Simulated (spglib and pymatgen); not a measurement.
Space group P6₃/mmc (No. 194); a = b = 5.2555 Å, c = 8.6030 Å, α = β = 90.00°, γ = 120.00°

```
atom  site  symmetry       x       y       z
----  ----  --------  ------  ------  ------
Hf      4f       3m.  0.3333  0.6667  0.0617
Re      2a      -3m.  0.0000  0.0000  0.0000
Re      6h       mm2  0.3441  0.1721  0.2500
```

Which reflections appear in the electron diffraction pattern down [210]?

one of each Friedel pair, out to 0.93 1/Å (kinematic intensities, thin crystal, no double diffraction; above 0.5 % of the strongest):

```tsv
hkl	g (1/Å)	d (Å)	I (%)
002	0.232	4.302	4.8
1 -2 0	0.381	2.628	31
1 -2 2	0.446	2.242	74
1 -2 -2	0.446	2.242	74
004	0.465	2.151	100
006	0.697	1.434	33
2 -4 0	0.761	1.314	86
1 -2 6	0.794	1.259	1.0
1 -2 -6	0.794	1.259	1.0
2 -4 2	0.796	1.257	0.8
2 -4 -2	0.796	1.257	0.8
2 -4 4	0.892	1.121	28
2 -4 -4	0.892	1.121	28
008	0.930	1.075	6.9
```

The structure is the DFT-relaxed one (GGA, GGA+U or r2SCAN) of Materials Project entry mp-1689. Analysis: spglib and pymatgen, 0.01 Å.
